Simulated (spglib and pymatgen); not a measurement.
# CeP₅ in P2₁/m

Space group P2₁/m (No. 11); a = 4.9839 Å, b = 9.6330 Å, c = 5.5174 Å, α = γ = 90.00°, β = 103.97°

```tsv
atom	site	symmetry	x	y	z
Ce	2e	m	0.4737	0.7500	0.1353
P	2e	m	0.7956	0.2500	0.4216
P	4f	1	0.1179	0.0895	0.4581
P	4f	1	0.2047	0.0365	0.1051
```

Question: Generate every atomic position in the conventional cell.

Answer: 12 atoms, in fractional coordinates:

```tsv
atom	x	y	z
Ce	0.4737	0.7500	0.1353
Ce	0.5263	0.2500	0.8647
P	0.2044	0.7500	0.5784
P	0.7956	0.2500	0.4216
P	0.1179	0.0895	0.4581
P	0.1179	0.4105	0.4581
P	0.8821	0.5895	0.5419
P	0.8821	0.9105	0.5419
P	0.2047	0.0365	0.1051
P	0.2047	0.4635	0.1051
P	0.7953	0.5365	0.8949
P	0.7953	0.9635	0.8949
```

The structure is the DFT-relaxed one (GGA, GGA+U or r2SCAN) of Materials Project entry mp-566. Worked out with spglib and pymatgen to 0.01 Å.
